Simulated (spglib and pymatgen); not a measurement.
# Eu3(GeAs2)2 in P2₁/c

Space group P2₁/c (No. 14); a = 7.5194 Å, b = 18.1458 Å, c = 7.4645 Å, α = γ = 90.00°, β = 111.38°

```
atom  site  symmetry       x       y       z
----  ----  --------  ------  ------  ------
Eu      4e         1  0.2213  0.1844  0.0123
Eu      4e         1  0.2541  0.4381  0.0110
Eu      4e         1  0.2602  0.9396  0.0010
Ge      4e         1  0.2086  0.6265  0.0305
Ge      4e         1  0.6845  0.2586  0.0845
As      4e         1  0.0034  0.9416  0.2467
As      4e         1  0.0282  0.6856  0.2228
As      4e         1  0.4974  0.0654  0.2548
As      4e         1  0.4904  0.3050  0.2732
```

Problem. Expand the sites to the full conventional cell.

Solution. 36 atoms, in fractional coordinates:

```csv
atom,x,y,z
Eu,0.2213,0.1844,0.0123
Eu,0.2213,0.3156,0.5123
Eu,0.7787,0.6844,0.4877
Eu,0.7787,0.8156,0.9877
Eu,0.2541,0.0619,0.5110
Eu,0.2541,0.4381,0.0110
Eu,0.7459,0.5619,0.9890
Eu,0.7459,0.9381,0.4890
Eu,0.2602,0.5604,0.5010
Eu,0.2602,0.9396,0.0010
Eu,0.7398,0.0604,0.9990
Eu,0.7398,0.4396,0.4990
Ge,0.2086,0.6265,0.0305
Ge,0.2086,0.8735,0.5305
Ge,0.7914,0.1265,0.4695
Ge,0.7914,0.3735,0.9695
Ge,0.3155,0.7414,0.9155
Ge,0.3155,0.7586,0.4155
Ge,0.6845,0.2414,0.5845
Ge,0.6845,0.2586,0.0845
As,0.0034,0.5584,0.7467
As,0.0034,0.9416,0.2467
As,0.9966,0.0584,0.7533
As,0.9966,0.4416,0.2533
As,0.0282,0.6856,0.2228
As,0.0282,0.8144,0.7228
As,0.9718,0.1856,0.2772
As,0.9718,0.3144,0.7772
As,0.4974,0.0654,0.2548
As,0.4974,0.4346,0.7548
As,0.5026,0.5654,0.2452
As,0.5026,0.9346,0.7452
As,0.4904,0.1950,0.7732
As,0.4904,0.3050,0.2732
As,0.5096,0.6950,0.7268
As,0.5096,0.8050,0.2268
```

Structure: Materials Project mp-1200526, relaxed with DFT. Worked out with spglib and pymatgen to 0.01 Å.
